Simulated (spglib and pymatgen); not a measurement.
RbBa2Br5: monoclinic, a = 9.8395 Å, b = 8.7141 Å, c = 13.9894 Å, α = 90.00°, β = 90.09°, γ = 90.00°.

**Question.** Compute d for (1 3 -2) and (3 -2 -1) and their interplanar angle.

**Answer.** d(1 3 -2) = 2.589 Å, d(3 -2 -1) = 2.576 Å, angle between normals 104.6°; both lie in the zone [-7 -5 -11].

**Question.** Compute d for (1 -1 2) and (1 -2 2) and their interplanar angle.

**Answer.** d(1 -1 2) = 4.768 Å, d(1 -2 2) = 3.461 Å, angle between normals 19.4°; both lie in the zone [2 0 -1].

**Question.** Give the spacings of the planes (312) and (2 -1 0) and the angle between them.

**Answer.** d(312) = 2.809 Å, d(2 -1 0) = 4.284 Å, angle between normals 54.0°; both lie in the zone [2 4 -5].

Structure: Materials Project mp-1209437, relaxed with DFT. Worked out with spglib and pymatgen to 0.01 Å.
